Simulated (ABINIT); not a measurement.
# A self-consistent single point of K2SnS3 (P-1, 12 atoms in the cell) with ABINIT

Level of theory: PBEsol, norm-conserving pseudopotentials (PseudoDojo nc-sr-04 PBEsol standard) (plane waves; ABINIT).

Input:

```
# K2SnS3, PseudoDojo nc-sr-04 PBEsol standard
pp_dirpath "./"
pseudos "K.upf, Sn.upf, S.upf"
acell 3*1.0 Angstrom
rprim
         6.7719600000   -0.0000000000   -0.0000000000
         2.9313610000    6.8873320000    0.0000000000
         2.4065460000    1.2079120000    7.8089620000
natom 12
ntypat 3
znucl 19 50 16
typat 1 1 1 1 2 2 3 3 3 3 3 3
xred
         0.1487400000    0.4607400000    0.1930700000
         0.8512600000    0.5392600000    0.8069300000
         0.5888600000    0.2083800000    0.6249100000
         0.4111400000    0.7916200000    0.3750900000
         0.8536300000    0.0648800000    0.1937500000
         0.1463700000    0.9351200000    0.8062500000
         0.1342300000    0.1821100000    0.5671400000
         0.8657700000    0.8178900000    0.4328600000
         0.6551800000    0.3956300000    0.2201100000
         0.3448200000    0.6043700000    0.7798900000
         0.2269600000    0.0468200000    0.0316000000
         0.7730400000    0.9531800000    0.9684000000
ecut 37
occopt 7
tsmear 0.01 eV
nband 63
kptopt 1
ngkpt 3 2 2
nshiftk 1
shiftk 0 0 0
nstep 80
tolvrs 1.0e-12
prtwf 0
prtden 0
```

Log, with long lists cut:

```
 Symmetries : space group P-1 (#  2); Bravais aP (primitive triclinic)

 -outvars: echo values of preprocessed input variables --------
            acell      1.8897261329E+00  1.8897261329E+00  1.8897261329E+00 Bohr
             ecut      3.70000000E+01 Hartree
              ixc     -116133
         kptrlatt        3    0    0      0    2    0      0    0    2
          kptrlen      2.82899562E+01
            natom          12
            nband          63
            ngfft          72      80      90
             nkpt           8
            nstep          80
             nsym           2
           ntypat           3
           occopt           7
            rprim      6.7719600000E+00 -0.0000000000E+00 -0.0000000000E+00
                       2.9313610000E+00  6.8873320000E+00  0.0000000000E+00
                       2.4065460000E+00  1.2079120000E+00  7.8089620000E+00
          spgroup           2
           tolvrs      1.00000000E-12
           tsmear      3.67493254E-04 Hartree
            typat      1  1  1  1  2  2  3  3  3  3  3  3
             xred      1.4874000000E-01  4.6074000000E-01  1.9307000000E-01
                       8.5126000000E-01  5.3926000000E-01  8.0693000000E-01
                       5.8886000000E-01  2.0838000000E-01  6.2491000000E-01
                       4.1114000000E-01  7.9162000000E-01  3.7509000000E-01
                       8.5363000000E-01  6.4880000000E-02  1.9375000000E-01
                       1.4637000000E-01  9.3512000000E-01  8.0625000000E-01
                       1.3423000000E-01  1.8211000000E-01  5.6714000000E-01
                       8.6577000000E-01  8.1789000000E-01  4.3286000000E-01
                       6.5518000000E-01  3.9563000000E-01  2.2011000000E-01
                       3.4482000000E-01  6.0437000000E-01  7.7989000000E-01
                       2.2696000000E-01  4.6820000000E-02  3.1600000000E-02
                       7.7304000000E-01  9.5318000000E-01  9.6840000000E-01
            znucl       19.00000   50.00000   16.00000

== DATASET  1 ==================================================================

 Real(R)+Recip(G) space primitive vectors, cartesian coordinates (Bohr,Bohr^-1):
 R(1)= 12.7971498  0.0000000  0.0000000  G(1)=  0.0781424 -0.0332587 -0.0189372
 R(2)=  5.5394695 13.0151713  0.0000000  G(2)=  0.0000000  0.0768334 -0.0118848
 R(3)=  4.5477129  2.2826229 14.7567996  G(3)=  0.0000000  0.0000000  0.0677654
 Unit cell volume ucvol=  2.4578497E+03 bohr^3
 Angles (23,13,12)=  7.56023980E+01  7.30615988E+01  6.69446039E+01 degrees

 getcut: wavevector=  0.0000  0.0000  0.0000  ngfft=  72  80  90
         ecut(hartree)=     37.000   => boxcut(ratio)=   2.05487

12 -116133 2 -1 2250                          pspcod,pspxc,lmax,lloc,mmax
     nproj     2     2     2     0

12 -116133 3 -1 1630                          pspcod,pspxc,lmax,lloc,mmax
     nproj     2     2     2     2

12 -116133 2 -1 1146                          pspcod,pspxc,lmax,lloc,mmax
     nproj     2     2     2     0

   1.95581447E+04                                ecore*ucvol(ha*bohr**3)

_setup2: Arith. and geom. avg. npw (full set) are   26426.417   26426.410

--- !BeginCycle
solver: {iscf: 7, nstep: 80, nline: 4, wfoptalg: 0, }
tolerances: {tolvrs: 1.00E-12, }
...

     iter   Etot(hartree)      deltaE(h)  residm     vres2
 ETOT  1  -341.12199576490    -3.411E+02 3.868E-01 3.030E+03
 ETOT  2  -343.70969318883    -2.588E+00 1.324E-02 1.082E+03
 ETOT  3  -343.80961167478    -9.992E-02 4.283E-03 6.077E+01
 ETOT  4  -343.81300972217    -3.398E-03 2.512E-03 2.838E+00
 ETOT  5  -343.81319023484    -1.805E-04 1.229E-03 1.246E+00
 ETOT  6  -343.81324553191    -5.530E-05 1.187E-03 3.159E-01
   [... 11 lines left out ...]
 ETOT 18  -343.81325800100     1.592E-12 4.974E-05 7.553E-11
 ETOT 19  -343.81325800100    -5.343E-12 2.843E-05 2.922E-11
 ETOT 20  -343.81325800099     1.188E-11 3.766E-05 8.198E-12
 ETOT 21  -343.81325800100    -6.878E-12 3.195E-05 1.354E-12
 ETOT 22  -343.81325800100    -1.194E-12 3.903E-05 2.043E-13

 At SCF step   22       vres2   =  2.04E-13 < tolvrs=  1.00E-12 =>converged.

 Cartesian components of stress tensor (hartree/bohr^3)
  sigma(1 1)=  1.62162370E-05  sigma(3 2)=  1.96199987E-06
  sigma(2 2)=  7.95192453E-06  sigma(3 1)= -5.26981369E-08
  sigma(3 3)=  1.21105607E-05  sigma(2 1)= -1.27499804E-06

 ----iterations are completed or convergence reached----

 reduced coordinates (array xred) for   12 atoms
       0.148740000000      0.460740000000      0.193070000000
       0.851260000000      0.539260000000      0.806930000000
       0.588860000000      0.208380000000      0.624910000000
       0.411140000000      0.791620000000      0.375090000000
       0.853630000000      0.064880000000      0.193750000000
       0.146370000000      0.935120000000      0.806250000000
       0.134230000000      0.182110000000      0.567140000000
       0.865770000000      0.817890000000      0.432860000000
       0.655180000000      0.395630000000      0.220110000000
       0.344820000000      0.604370000000      0.779890000000
       0.226960000000      0.046820000000      0.031600000000
       0.773040000000      0.953180000000      0.968400000000
 cartesian forces (eV/Angstrom) at end:
    1      0.00346625906436     0.01172069142038     0.00024670773030
    2     -0.00346625906436    -0.01172069142038    -0.00024670773030
    3      0.00137265253335    -0.01503890206121    -0.03173544675284
    4     -0.00137265253335     0.01503890206121     0.03173544675284
    5      0.00654107315372    -0.02978957688263    -0.03744573697105
    6     -0.00654107315372     0.02978957688263     0.03744573697105
    7      0.01680850032952     0.03380014978232    -0.02720599044874
    8     -0.01680850032952    -0.03380014978232     0.02720599044874
    9     -0.01480781692926     0.06878989807457     0.00363914035749
   10      0.01480781692926    -0.06878989807457    -0.00363914035749
   11      0.08744400075353     0.00015440574514     0.00987141661250
   12     -0.08744400075353    -0.00015440574514    -0.00987141661250
 frms,max,avg= 3.2137429E-02 8.7444001E-02   0.000E+00  0.000E+00  0.000E+00 e/A
 length scales=  1.889726132886  1.889726132886  1.889726132886 bohr
              =  1.000000000000  1.000000000000  1.000000000000 angstroms
 Fermi (or HOMO) energy (hartree) =   0.04594   Average Vxc (hartree)=  -0.30393
 Eigenvalues (hartree) for nkpt=   8  k points:
 kpt#   1, nband= 63, wtk=  0.08333, kpt=  0.0000  0.0000  0.0000 (reduced coord)
  -1.01506   -1.01486   -1.00869   -1.00854   -0.72441   -0.72375   -0.72328   -0.72319
  -0.72237   -0.72192   -0.72167   -0.71946   -0.71932   -0.71871   -0.42257   -0.41392
  -0.41365   -0.41214   -0.41106   -0.41071   -0.40997   -0.40808   -0.40789   -0.40654
  -0.40517   -0.40497   -0.40469   -0.36670   -0.36430   -0.35505   -0.34577   -0.34400
  -0.18151   -0.16822   -0.07845   -0.07293   -0.06564   -0.03795   -0.03577   -0.00917
  -0.00101    0.00931    0.01503    0.01731    0.01949    0.02172    0.03130    0.03352
   0.03680    0.03949    0.12210    0.14327    0.17619    0.21216    0.21729    0.22195
   0.23696    0.23946    0.24963    0.25290    0.26796    0.28068    0.28337
      occupation numbers for kpt#   1
   2.00000    2.00000    2.00000    2.00000    2.00000    2.00000    2.00000    2.00000
   2.00000    2.00000    2.00000    2.00000    2.00000    2.00000    2.00000    2.00000
   2.00000    2.00000    2.00000    2.00000    2.00000    2.00000    2.00000    2.00000
   2.00000    2.00000    2.00000    2.00000    2.00000    2.00000    2.00000    2.00000
   2.00000    2.00000    2.00000    2.00000    2.00000    2.00000    2.00000    2.00000
   2.00000    2.00000    2.00000    2.00000    2.00000    2.00000    2.00000    2.00000
   2.00000    2.00000    0.00000    0.00000    0.00000    0.00000    0.00000    0.00000
   0.00000    0.00000    0.00000    0.00000    0.00000    0.00000    0.00000
 prteigrs : prtvol=0 or 1, do not print more k-points.

--- !EnergyTerms
comment             : Components of total free energy in Hartree
kinetic             :  1.58387997459920E+02
hartree             :  9.62748022656379E+01
xc                  : -8.80033560368883E+01
Ewald energy        : -1.96707270872955E+02
psp_core            :  7.95742101103338E+00
local_psp           : -2.69462679213687E+02
non_local_psp       : -5.22601726140591E+01
internal            : -3.43813258000998E+02
'-kT*entropy'       : -1.30292579575021E-18
total_energy        : -3.43813258000998E+02
total_energy_eV     : -9.35563453962236E+03
band_energy         : -3.76509154185099E+01
...

-Cartesian components of stress tensor (GPa)         [Pressure= -3.5579E-01 GPa]
- sigma(1 1)=  4.77098085E-01  sigma(3 2)=  5.77240193E-02
- sigma(2 2)=  2.33953658E-01  sigma(3 1)= -1.55043246E-03
- sigma(3 3)=  3.56304937E-01  sigma(2 1)= -3.75117312E-02

 Calculation completed.
```

The run converged in 22 iterations.

The starting cell comes from a database of computed structures (which also holds hypothetical and non-ambient phases and stackings), without a prior relaxation at this level.

Cost on one core of a shared machine: roughly 30 min.
